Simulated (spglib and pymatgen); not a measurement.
A powder of Tm$_{3}$Ga$_{5}$Ni is hexagonal.

Simulated powder pattern, Cu Kα1, λ = 1.54056 Å (kinematic, ideal powder, no thermal factors, no anomalous dispersion; the 18 strongest lines at most, above 1 %, up to 2θ = 90°):

```
2θ (°)  I/Imax (%)
------  ----------
21.35          7.6
26.35           17
30.52           11
34.16          100
37.55           69
40.75           36
43.48           26
46.45           11
46.50           17
56.65           13
61.11           22
61.24           25
65.55           12
73.82           11
74.02           12
74.13           17
75.87          8.6
86.24          6.6
```

Question: What lattice and cell parameters give these lines?

Answer: Centring P, a = b = 6.7592 Å, c = 4.1591 Å, α = β = 90.00°, γ = 120.00°. Lines: 21.35° (0001), 26.35° (1 1 -2 0), 30.52° (2 0 -2 0), 34.16° (1 1 -2 1), 37.55° (2 0 -2 1), 40.75° (2 1 -3 0), 43.48° (0002), 46.45° (2 1 -3 1), 46.50° (3 0 -3 0), 56.65° (3 1 -4 0), 61.11° (2 1 -3 2), 61.24° (3 1 -4 1), 65.55° (3 0 -3 2), 73.82° (1 1 -2 3), 74.02° (3 1 -4 2), 74.13° (3 2 -5 1), 75.87° (2 0 -2 3), 86.24° (5 0 -5 1). The structure behind the pattern has space group P-62m (No. 189); the lines alone need not fix it.

Coordinates from mp-1206164 of the Materials Project (computed, not measured). By spglib and pymatgen, symprec 0.01 Å.
